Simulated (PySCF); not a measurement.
Zn(F)(NH2) (FH₂NZn), SMILES [NH2][Zn][F].

Coordinates come from a PBE-D3(BJ)/def2-TZVP optimisation. Other conformers were not sampled.

These are TDDFT-CAM-B3LYP/def2-SVPD in PySCF values and carry that method's errors.

Vertical excitations. Gas-phase values at a fixed geometry. State labels are in the subgroup Cs.

| state | symmetry | energy (eV) | λ (nm) | f | main pairs |
|---|---|---|---|---|---|
| S1 | A' | 5.23 | 237 | 0.066 | HOMO→LUMO 94 % |
| S2 | A" | 6.33 | 196 | 0.010 | HOMO→LUMO+1 97 % |
| S3 | A' | 7.06 | 176 | 0.030 | HOMO→LUMO+2 87 % |
| S4 | A' | 7.42 | 167 | 0.039 | HOMO→LUMO+3 55 %, HOMO−1→LUMO 34 % |
| S5 | A" | 7.55 | 164 | 0.019 | HOMO−2→LUMO 91 % |
| S6 | A' | 7.71 | 161 | 0.043 | HOMO−1→LUMO 45 %, HOMO→LUMO+3 29 %, HOMO−3→LUMO 12 % |
| S7 | A' | 8.24 | 150 | 0.195 | HOMO−3→LUMO 73 % |
| S8 | A' | 8.59 | 144 | 0.020 | HOMO−4→LUMO 69 %, HOMO−2→LUMO+1 21 % |
| S9 | A" | 8.64 | 144 | 0.005 | HOMO→LUMO+4 96 % |
| S10 | A" | 8.77 | 141 | 0.007 | HOMO−1→LUMO+1 94 % |
| T1 | A' | 4.58 | 271 | 0 | HOMO→LUMO 94 % |
| T2 | A" | 6.20 | 200 | 0 | HOMO→LUMO+1 97 % |
| T3 | A' | 6.37 | 195 | 0 | HOMO→LUMO+2 89 % |
| T4 | A' | 7.06 | 176 | 0 | HOMO−1→LUMO 75 %, HOMO→LUMO+3 13 % |
Triplets are in the Tamm–Dancoff approximation, which puts them higher than full response would, so one can lie above its singlet here.
